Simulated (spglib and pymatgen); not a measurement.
Space group P-31c (No. 163); a = 5.250 Å, b = 5.250 Å, c = 10.437 Å, α = 90.00°, β = 90.00°, γ = 120.00°

| atom | site | symmetry | x | y | z |
|---|---|---|---|---|---|
| La | 2b | -3.. | 0.0000 | 0.0000 | 0.0000 |
| Cr | 2c | 3.2 | 0.3333 | 0.6667 | 0.2500 |
| Te | 2d | 3.2 | 0.6667 | 0.3333 | 0.2500 |
| O | 12i | 1 | 0.3748 | 0.0099 | 0.3552 |

All Cr atoms are moved by 0.15 Å along [001], the rest is kept.

Question: Which space group has the crystal after this change?

Answer: Trigonal, point group 3m (order 6, from 12), Pearson symbol hP18. (No energy is implied.) Sites in one of the equivalent settings:

Space group P31c (No. 159); a = b = 5.250 Å, c = 10.437 Å, α = β = 90.00°, γ = 120.00°

| atom | site | symmetry | x | y | z |
|---|---|---|---|---|---|
| La | 2a | 3.. | 0.0000 | 0.0000 | 0.0000 |
| Cr | 2b | 3.. | 0.3333 | 0.6667 | 0.2644 |
| Te | 2b | 3.. | 0.6667 | 0.3333 | 0.2500 |
| O | 6c | 1 | 0.3748 | 0.0099 | 0.3552 |
| O | 6c | 1 | 0.6351 | 0.0099 | 0.1448 |

Coordinates from mp-1105175 of the Materials Project (computed, not measured). Analysis: spglib and pymatgen, 0.01 Å.
